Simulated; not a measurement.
## A self-consistent single point of a (110) slab of GaSb (cut from a parent of space group no. 216; 16 atoms in the cell) with the unnamed code

Method: PBE, PAW files (plane waves; the unnamed code).

This input was run:

Input for a build of the unnamed code from before 0.2:
```yaml
crystal:
  lattice:
    - [6.103455, 0.000000, 0.000000]
    - [0.000000, 8.631590, 0.000000]
    - [0.000000, 0.000000, 22.509500]
  atoms:
    - { symbol: Ga, position: [0.000000, 0.625000, 0.451805] }
    - { symbol: Ga, position: [0.500000, 0.375000, 0.355405] }
    - { symbol: Ga, position: [0.500000, 0.875000, 0.355405] }
    - { symbol: Ga, position: [0.000000, 0.125000, 0.451805] }
    - { symbol: Ga, position: [0.000000, 0.125000, 0.644595] }
    - { symbol: Ga, position: [0.500000, 0.875000, 0.548200] }
    - { symbol: Ga, position: [0.500000, 0.375000, 0.548200] }
    - { symbol: Ga, position: [0.000000, 0.625000, 0.644595] }
    - { symbol: Sb, position: [0.750000, 0.625000, 0.355405] }
    - { symbol: Sb, position: [0.250000, 0.875000, 0.451805] }
    - { symbol: Sb, position: [0.250000, 0.375000, 0.451805] }
    - { symbol: Sb, position: [0.750000, 0.125000, 0.355405] }
    - { symbol: Sb, position: [0.750000, 0.125000, 0.548200] }
    - { symbol: Sb, position: [0.250000, 0.375000, 0.644595] }
    - { symbol: Sb, position: [0.250000, 0.875000, 0.644595] }
    - { symbol: Sb, position: [0.750000, 0.625000, 0.548200] }
basis:
  ecutwfc: 420.0
kpoints:
  mp_grid:
    grid: [5, 3, 1]
hamiltonian:
  xc: pbe
  pseudopotentials:
    paw: { folder: ./paw }
    kind: paw
scf:
  occupations:
    method: fermi_dirac
    width: 0.136
output:
  forces: true
  eigenvalues: true
  stress: true
```

Output, abridged:

```
WARN the atoms were moved onto the symmetric positions of the space group found under crystal.symmetry.tolerance 1.0e-5 (fractional …
WARN dft: RAYON_NUM_THREADS=1 ignored (pool sized by the plan → 1); use --threads N
scf.n_bands auto-derived: 139 (N_el = 224.0; filled up to band 112; 135 by the electrons, moments and atoms)
Pseudopotentials: kind: paw
Pseudopotential: Ga, paw, valence charge 13
Pseudopotential: Sb, paw, valence charge 15
Crystal: 16 atoms, lattice volume = 1185.857 Å³
Basis set: ecut = 420 eV, 23203 PW (Γ), exchange–correlation on 90×120×320 points (8 copies of the dense FFT grid, shifted against one another)
Bands: 139, of which v1, the nominal top of the filled ones, is band 112 counted from 1 (111 counted from 0)
Symmetry: 8 space group operations
Space group: Pmn21 (ITA 31), of the structure as read, at distance tolerance 1.1e-4 Å
k-points: 6 of 15 (time reversal used)
Initial density: superposition of atomic densities (neutral atoms: chi_scale 0, normalization atom)
Initial wavefunctions: pseudopotential atomic-orbital guess
Eigensolver: davidson
Functional: x = pbe(κ = 0.804, μ = 0.2195149727645171), c = pbe(β = 0.06672455060314922)
iter 1 solved again at ethr=2.18e-3 eV; its pass at ethr=3.10e-3 eV (dr2=4.89e0 eV) is discarded
SCF iter   1: F=—  HF=-82139.090461 eV  |F-HF|=—  |Δ(HF+E_count)|=         —  Δρ=1.71e-2  dr2=4.93e0  ethr=2.18e-3  ⟨swp⟩=1.3  Hψ=4294  notcnv=0
all-band conjugate gradients solve this SCF's bands
preconditioner: auto → LDOS
SCF iter   2: F=—  HF=-82139.078913 eV  |F-HF|=—  |Δ(HF+E_count)|=   1.15e-2  Δρ=9.30e-3  dr2=3.12e0  ethr=2.18e-3  ⟨swp⟩=4.2  Hψ=2552  notcnv=0  defer=27
SCF iter   3: F=—  HF=-82138.286681 eV  |F-HF|=—  |Δ(HF+E_count)|=   7.92e-1  Δρ=2.20e-3  dr2=6.78e-2  ethr=1.39e-3  ⟨swp⟩=4.0  Hψ=1489  notcnv=0  defer=27
SCF iter   4: F=—  HF=-82138.256988 eV  |F-HF|=—  |Δ(HF+E_count)|=   2.97e-2  Δρ=1.34e-3  dr2=1.41e-2  ethr=3.03e-5  ⟨swp⟩=2.3  Hψ=1416  notcnv=0  defer=22
SCF iter   5: F=—  HF=-82138.248797 eV  |F-HF|=—  |Δ(HF+E_count)|=   8.19e-3  Δρ=2.05e-4  dr2=7.00e-4  ethr=6.29e-6  ⟨swp⟩=2.0  Hψ=1267  notcnv=0  defer=22
SCF iter   6: F=—  HF=-82138.249078 eV  |F-HF|=—  |Δ(HF+E_count)|=   2.81e-4  Δρ=7.13e-5  dr2=7.06e-5  ethr=3.13e-7  ⟨swp⟩=2.0  Hψ=1372  notcnv=0  defer=22
SCF iter   7: F=—  HF=-82138.249121 eV  |F-HF|=—  |Δ(HF+E_count)|=   4.33e-5  Δρ=2.08e-5  dr2=8.50e-6  ethr=3.15e-8  ⟨swp⟩=2.0  Hψ=1414  notcnv=0  defer=22
SCF iter   8: F=—  HF=-82138.249129 eV  |F-HF|=—  |Δ(HF+E_count)|=   7.42e-6  Δρ=5.99e-6  dr2=5.95e-7  ethr=3.79e-9  ⟨swp⟩=2.0  Hψ=1264  notcnv=0  defer=22
SCF iter   9: F=—  HF=-82138.249129 eV  |F-HF|=—  |Δ(HF+E_count)|=   4.45e-7  Δρ=3.08e-6  dr2=1.08e-7  ethr=4.46e-11  ⟨swp⟩=15.3  Hψ=4106  notcnv=0
SCF iter  10: F=-82138.249129 eV  HF=-82138.249129 eV  |F-HF|=1.16e-8  |Δ(HF+E_count)|=   1.55e-8  Δρ=8.23e-7  dr2=1.10e-8  ethr=4.46e-11  ⟨swp⟩=7.0  Hψ=2936  notcnv=0
SCF 1 converged in 10 iterations: F = -82138.249129 eV  dr2 = 1.10e-8
SCF converged after 10 iterations
Free energy (F): -82138.249129 eV
Harris-Foulkes:  -82138.249129 eV  (|F-HF|=1.16e-8)
Internal energy: -82137.914004 eV  (E = F + TS)
E sigma→0 (E₀):  -82138.081567 eV
Entropy (-TS):   -0.335125 eV (-20.945 meV/atom)
Fermi energy:    0.244150 eV
--- Per-component energies (eV) ---
  E_band       = -3715.613664
  E_kinetic    = 2191.571055
  E_local      = -152875.498017  (includes V_loc(G=0)·N_el)
  E_nonlocal   = 2362.798640
  E_hartree    = 75925.596378
  E_xc         = -1288.858855
  E_vxc        = -1161.662301  (∫ρ·V_xc dr)
  E_paw        = -52265.906510  (= ΣΔE_a)
  E_vpaw       = -6084.005783  (= ΣTr[D̂ρ^β])
  E_aug_tail   = -0.000548  (compensation charges beyond the density's cutoff)
  E_ewald      = 43812.383853
  E_smearing   = -0.335125  (= −TS)
  E_closure    = -0.000000  (closes the sum)
  Σ components = -82138.249129   (vs F -82138.249129, Δ=0.00e0)
--- Forces (eV/Å), atoms counted from 1 ---
  atom   1  Ga    -0.11816493     0.00000000     0.00354702
  atom   2  Ga     0.35837937    -0.00000000     0.63599923
  atom   3  Ga     0.35837937     0.00000000     0.63599923
  atom   4  Ga    -0.11816493     0.00000000     0.00354702
  atom   5  Ga     0.35837937     0.00000000    -0.63599923
  atom   6  Ga    -0.11816493    -0.00000000    -0.00354702
  atom   7  Ga    -0.11816493    -0.00000000    -0.00354702
  atom   8  Ga     0.35837937     0.00000000    -0.63599923
  atom   9  Sb     0.10736966     0.00000000    -0.95091799
  atom  10  Sb    -0.34757595    -0.00000000    -0.39617259
  atom  11  Sb    -0.34757595    -0.00000000    -0.39617259
  atom  12  Sb     0.10736966     0.00000000    -0.95091799
  atom  13  Sb    -0.34757595     0.00000000     0.39617259
  atom  14  Sb     0.10736966     0.00000000     0.95091799
  atom  15  Sb     0.10736966     0.00000000     0.95091799
  atom  16  Sb    -0.34757595     0.00000000     0.39617259
  max |Σ_I F_I| component: 3.26e-5 eV/Å
--- Stress (GPa, compression-positive) ---
        0.564382       0.000000       0.000000
        0.000000       0.773979       0.000000
        0.000000       0.000000       0.784088
  P = ⅓ Tr σ = 0.7075 GPa (7.075 kbar)
  The stress holds the Pulay correction. Without it, at fixed plane waves, as pw.x and ABINIT print it: P = 0.6985 GPa
--- Band table (eV; the first three rows and the last of 6) ---
  k-point 0: bands = ["-28.5433", "-28.5409", "-28.5401", "-28.5401", "-28.5360", "-28.5341", "-28.5341", "-28.5339", "-28.5279", "-28.5278", "-28.5278", "-28.5258", "-28.5199", "-28.5199", "-28.5190", "-28.5183", "-28.5112", "-28.5103", "-28.5088", [...]
  k-point 1: bands = ["-28.5426", "-28.5412", "-28.5404", "-28.5398", "-28.5356", "-28.5348", "-28.5341", "-28.5340", "-28.5280", "-28.5279", "-28.5271", "-28.5262", "-28.5198", "-28.5194", "-28.5193", "-28.5187", "-28.5107", "-28.5099", "-28.5095", [...]
  k-point 2: bands = ["-28.5431", "-28.5411", "-28.5400", "-28.5400", "-28.5358", "-28.5341", "-28.5341", "-28.5341", "-28.5280", "-28.5280", "-28.5277", "-28.5260", "-28.5199", "-28.5199", "-28.5189", "-28.5184", "-28.5111", "-28.5104", "-28.5088", [...]
  k-point 5: bands = ["-28.5418", "-28.5412", "-28.5406", "-28.5402", "-28.5350", "-28.5345", "-28.5344", "-28.5341", "-28.5280", "-28.5277", "-28.5275", "-28.5270", "-28.5196", "-28.5195", "-28.5190", "-28.5188", "-28.5104", "-28.5102", "-28.5094", [...]
```

The run converged in 10 iterations.

The starting cell comes from a database of computed structures (which also holds hypothetical and non-ambient phases and stackings), without a prior relaxation at this level. The slab is cut from that crystal, and its faces are unrelaxed. Its lattice was rescaled in the plane by a random factor within 2.5 % of one. Spin-orbit coupling is off.

Cost on one core of a shared machine: roughly 50 s.
